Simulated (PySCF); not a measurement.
Gas-phase reaction: 5 GeH2Cl2 + Ge3H8 ⇌ 6 GeH3Cl + 2 GeCl2

Method: PySCF energies plus ideal-gas RRHO corrections (1 bar). † marks an energy on the PBE0/def2-TZVP geometry and frequencies; other levels use their own. MP2 and CCSD(T) freeze the core. 6-31G* has spherical d functions here. All species are closed-shell singlets. B3LYP is the form with VWN-RPA correlation. Ge: all electrons, no relativistic terms. MP2 isn't extrapolated to the basis-set limit; its ΔH°(298 K) is 199.0 kJ in def2-SVP and 204.2 kJ in def2-TZVPP. CCSD(T) isn't extrapolated to the basis-set limit. The harmonic model lacks anharmonicity and excited electronic states, which grow with temperature; levels with a mode under 35 cm⁻¹ are left out. Internal rotation in Ge3H8 is treated as a harmonic vibration of one conformer, which makes the entropy rough.

```json
[
 {"level": "B3LYP/6-31G*", "ΔE electronic, kJ": "84", "ΔH°(298 K), kJ": "75", "ΔS°(298 K), J/K": "281", "ΔG°(1600 K), kJ": "-330"},
 {"level": "BLYP/def2-TZVP†", "ΔE electronic, kJ": "47", "ΔH°(298 K), kJ": "38", "ΔS°(298 K), J/K": "283", "ΔG°(1600 K), kJ": "-371"},
 {"level": "CCSD(T)/def2-SVP†", "ΔE electronic, kJ": "174", "ΔH°(298 K), kJ": "165", "ΔS°(298 K), J/K": "283", "ΔG°(1600 K), kJ": "-244"},
 {"level": "HF/def2-TZVP†", "ΔE electronic, kJ": "129", "ΔH°(298 K), kJ": "120", "ΔS°(298 K), J/K": "283", "ΔG°(1600 K), kJ": "-288"},
 {"level": "MP2/def2-SVP†", "ΔE electronic, kJ": "208", "ΔH°(298 K), kJ": "199", "ΔS°(298 K), J/K": "283", "ΔG°(1600 K), kJ": "-210"},
 {"level": "PBE/def2-SVP", "ΔE electronic, kJ": "136", "ΔH°(298 K), kJ": "128", "ΔS°(298 K), J/K": "280", "ΔG°(1600 K), kJ": "-275"},
 {"level": "PBE0/def2-TZVP", "ΔE electronic, kJ": "165", "ΔH°(298 K), kJ": "156", "ΔS°(298 K), J/K": "283", "ΔG°(1600 K), kJ": "-253"},
 {"level": "r2SCAN/def2-TZVP†", "ΔE electronic, kJ": "175", "ΔH°(298 K), kJ": "166", "ΔS°(298 K), J/K": "283", "ΔG°(1600 K), kJ": "-243"},
 {"level": "LDA/def2-TZVP†", "ΔE electronic, kJ": "206", "ΔH°(298 K), kJ": "197", "ΔS°(298 K), J/K": "283", "ΔG°(1600 K), kJ": "-212"},
 {"level": "ωB97M-V/def2-TZVP†", "ΔE electronic, kJ": "149", "ΔH°(298 K), kJ": "140", "ΔS°(298 K), J/K": "283", "ΔG°(1600 K), kJ": "-269"}
]
```
ΔH° is lowest at BLYP/def2-TZVP† and highest at MP2/def2-SVP†. No reference value is set beside these.
